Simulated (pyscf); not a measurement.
# Four-centre exchange: trimethylgallium (H₃C–Ga(CH₃)–CH₃) + ammonia (NH₃) → methane (CH₄) + H₃C–Ga(CH₃)–NH₂

Gas phase, singlet surface, charge 0. Bonds broken: C1–Ga2, N14–H15. Bonds formed: C1–H15, Ga2–N14. PySCF, gas phase, ωB97X-D3(BJ)/def2-SVP geometries.

Transition state (Å):

```xyz
17

C      0.8811     0.9091    -0.8849
Ga    -0.7772     0.2744     0.5131
C     -2.1779    -0.5265    -0.6117
C     -0.9398     1.6953     1.8633
H      1.1297     0.3730    -1.8155
H      0.1137     1.6552    -1.1733
H      1.7539     1.4995    -0.5611
H     -1.7462    -1.2209    -1.3500
H     -2.7436     0.2430    -1.1613
H     -2.8986    -1.0914     0.0026
H     -1.4367     2.5885     1.4518
H      0.0495     2.0017     2.2393
H     -1.5370     1.3516     2.7242
N      0.6487    -1.0452     0.9849
H      0.9829    -0.1663     0.0293
H      0.5514    -2.0240     0.7207
H      1.1307    -0.9832     1.8800
```

One imaginary mode, 1563i cm⁻¹; descent along it reached the two sides named, in the forms told below.

| bond | change | reactant side (Å) | saddle | product side |
|---|---|---|---|---|
| C1–Ga2 | breaks | 1.993 | 2.260 | 3.3 |
| N14–H15 | breaks | 1.020 | 1.341 | 2.9 |
| C1–H15 | forms | 3.3 | 1.415 | 1.100 |
| Ga2–N14 | forms | 2.182 | 1.999 | 1.825 |

Electronic energies relative to the separated reactants (kJ/mol):

```csv
level,barrier,reaction energy,reverse barrier
ωB97X-D3(BJ)/def2-TZVP,66.8,-69.6,136.4
PBE/def2-TZVP,58.7,-68.2,126.9
r²SCAN/def2-TZVP,53.3,-73.3,126.6
B3LYP-D3(BJ)/def2-TZVP,69.6,-72.8,142.3
PBE0-D3(BJ)/def2-TZVP,57.5,-67.3,124.9
M06-2X/def2-TZVP,56.9,-77.9,134.8
ωB97M-D3(BJ)/def2-TZVP,71.9,-69.0,140.8
HF/def2-TZVP,135.5,-77.8,213.3
```

With ωB97M-D3(BJ)/def2-TZVP energies and thermal terms (ideal gas, 1 atm, RRHO with modes under 100 cm⁻¹ raised to 100, one conformer, R ln 2 for chiral ones without a mode under 150 cm⁻¹), in kJ/mol:

```json
[
 {"T (K)": "298", "ΔH‡": "64.1", "ΔG‡": "110.8", "ΔH": "-68.4", "ΔG": "-61.7"},
 {"T (K)": "600", "ΔH‡": "65.9", "ΔG‡": "157.7", "ΔH": "-68.9", "ΔG": "-54.8"},
 {"T (K)": "900", "ΔH‡": "69.2", "ΔG‡": "202.8", "ΔH": "-69.1", "ΔG": "-47.7"},
 {"T (K)": "1200", "ΔH‡": "72.9", "ΔG‡": "246.8", "ΔH": "-69.2", "ΔG": "-40.6"}
]
```

On the reactant side the descent ends in an adduct with a Ga–N contact (not fully relaxed), 86.1 kJ/mol under the separated species and 152.9 kJ/mol under the saddle at ωB97X-D3(BJ)/def2-TZVP. What is counted as formed (Ga–N) is already present as a longer contact in the reactant adduct; forming that adduct is a step of its own. This is the saddle that the search found; another between the same sides may lie lower. Elements up to Kr have no core potential and no relativistic terms here.
